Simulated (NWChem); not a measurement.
Isomers of CH4ClFOSi, each optimised at PBE0/def2-SVP with NWChem, gas phase unless a solvent is named. Flexible species stand in one conformer each, which need not be the lowest.  Relative energies count from the lowest isomer at each level and are electronic, without zero-point energy, on those geometries.

A: C[Si](O)(F)Cl
B: F[Si@H](CO)Cl
C: F[SiH](Cl)OC
D: O[Si@@H](Cl)CF

| quantity | A | B | C | D |
|---|---|---|---|---|
| relative energy, PBE0/def2-SVP (kcal/mol) | 0.0 | 52.8 | 26.0 | 61.4 |
| relative energy, B3LYP/def2-SVP (kcal/mol) | 0.0 | 52.3 | 23.4 | 60.8 |
| relative energy, CAM-B3LYP/def2-SVP (kcal/mol) | 0.0 | 53.5 | 23.6 | 62.0 |
| highest harmonic frequency (cm⁻¹), PBE0/def2-SVP | 3933 | 3883 | 3160 | 3934 |
| SMD solvation free energy in water, PBE0/def2-SVP (kcal/mol) | -4.3 | -5.5 | -0.6 | -4.8 |
